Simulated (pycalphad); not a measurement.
Computed with pycalphad from the COST 507 light-alloy database (1999), at 1 atm. The data set is of 1999 and partly superseded. The system is extrapolated from its subsystems; higher-order compounds may be missing. Phase fractions are per mole of atoms.

Task: Give the equilibrium state of Al-7.34Cr-7.68Cu (at.%) at 527 °C.

Result: AL13CR2, fraction 0.549, with 13.3 Cr, no Cu at.%; ALCU_THETA, fraction 0.226, with no Cr, 31.9 Cu at.%; fcc, fraction 0.225, with 0.10 Cr, 2.1 Cu at.%.

Task: Give the equilibrium state of Al-7.34Cr-7.68Cu (at.%) at 927 °C.

Result: liquid, fraction 0.821, with 4.6 Cr, 9.4 Cu at.%; AL4CR, fraction 0.179, with 20.0 Cr, no Cu at.%.

Database names, with the compositions (at.%) that they take in these runs: AL4CR: Al 80 Cr 20; AL13CR2: Al 87 Cr 13; ALCU_THETA: Al 67 Cu 32. An entry "none" or "no" means that the model of the phase leaves that element out.
